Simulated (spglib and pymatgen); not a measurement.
```cif
data_Fe3O12P3
_chemical_formula_sum 'Fe3 P3 O12'
_space_group_name_H-M_alt 'P3121'
_space_group_IT_number 152
_space_group_name_Hall 'P 31 2"'
_cell_length_a 5.04922
_cell_length_b 5.04922
_cell_length_c 11.27237
_cell_angle_alpha 90.000
_cell_angle_beta 90.000
_cell_angle_gamma 120.000
loop_
_atom_site_label
_atom_site_type_symbol
_atom_site_symmetry_multiplicity
_atom_site_Wyckoff_symbol
_atom_site_fract_x
_atom_site_fract_y
_atom_site_fract_z
_atom_site_occupancy
Fe1 Fe 3 a 0.54213 0.54213 0.00000 1
P1 P 3 b 0.54308 0.54308 0.50000 1
O1 O 6 c 0.26325 0.41126 0.12541 1
O2 O 6 c 0.09928 0.68288 0.27046 1
```

### Question
How many optical modes are there at Γ, of which symmetry, and which show in IR and Raman spectra?

### Answer
Point group 32, 18 atoms in the primitive cell, 54 modes. Γ = 8A1 + 10A2 + 18E. Acoustic: A2 + E. IR active: 9A2 + 17E. Raman active: 8A1 + 17E. Silent: none. (Labels as in phonopy's character tables, standard setting.)

Structure: Materials Project mp-19109, relaxed with DFT. By spglib and pymatgen, symprec 0.01 Å.
